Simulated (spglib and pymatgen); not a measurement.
Film: EuIn4Ir, Cmcm (No. 63), a = 4.5095 Å, b = 17.0782 Å, c = 7.4437 Å, α = β = γ = 90.00°.

Substrate: AlN, P6₃mc (No. 186), a = b = 3.1286 Å, c = 5.0170 Å, α = β = 90.00°, γ = 120.00°; face (100).

Task: How well do low-index faces of EuIn4Ir match AlN (100)? Give a small common cell within about 3 % in length and 1 % in angle.

Result: This is not unique; one that fits is lattice matching after Zur and McGill, cells up to 250 Å², about 3 % in length and 1 % in angle, strain as put on the film; geometry alone, chemistry at the interface ignored.

```csv
film face,film meshes,substrate meshes,area (Å²),side 1 (Å),side 2 (Å),angle (°),strain 1 (%),strain 2 (%)
(100),none,–,–,–,–,–,–,–
(010),7,15,235.4,15.37,15.64,78.3,-0.4,+0.6
(001),6,15,235.4,13.74,17.74,75.0,+1.6,+0.4
(110),none,–,–,–,–,–,–,–
```

AlN: Coordinates from mp-661 of the Materials Project (computed, not measured).

Coordinates from mp-1095333 of the Materials Project (computed, not measured). (spglib and pymatgen; tolerance 0.01 Å.)
